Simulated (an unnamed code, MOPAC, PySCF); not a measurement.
CHN (SMILES C#N) and AsH3 (SMILES [AsH3]) are pulled apart as rigid monomers along the line of their centres of mass, from the B3LYP-D3(BJ)/def2-TZVP minimum. Starting geometry (charge 0, multiplicity 1):
```xyz
7

C      0.67961     0.21391    -0.39600
N      1.23491     0.01475     0.58634
H      0.16018     0.39958    -1.30912
As    -0.10622    -0.08052     3.70934
H      1.11668     0.82183     3.79745
H      0.74932    -1.33243     3.57444
H     -0.18589    -0.22426     5.22904
```

Interaction energies with rigid monomers; basis-set methods are counterpoise corrected unless marked otherwise.

Rows in 3-21G, 6-31G* carry no dispersion term and start afresh at each structure (6-31G* with six Cartesian d functions); the Pople sets are all-electron and without relativity. The state reached by PM3, PM6 isn't checked.

Run with the unnamed code; MOPAC for PM3, PM6 (differences of heats of formation); PySCF for 3-21G rows, 6-31G* rows. Each number belongs to the level named beside it.

| N2···As4 (Å) | PM3 (kJ/mol) | PM6 (kJ/mol) | HF/3-21G (no counterpoise) (kJ/mol) | HF/6-31G* (no counterpoise) (kJ/mol) | PBE0/def2-TZVPPD (kJ/mol) |
|---|---|---|---|---|---|
| 3.06 | 24.4 | 19.6 | -4.4 | 4.0 | 0.5 |
| 3.40 | 16.9 | 7.6 | -7.7 | -1.9 | -2.6 |
| 3.91 | 6.8 | [?] | -5.4 | -3.1 | -2.5 |
| 4.75 | 0.9 | -0.6 | -1.7 | -1.6 | -1.1 |
| 6.11 | [?] | -0.2 | -0.5 | -0.4 | -0.3 |

Problem. Some entries are withheld; supply them.

Solution. 
- 6.11, PM3 (kJ/mol): -0.1
- 3.91, PM6 (kJ/mol): 0.3
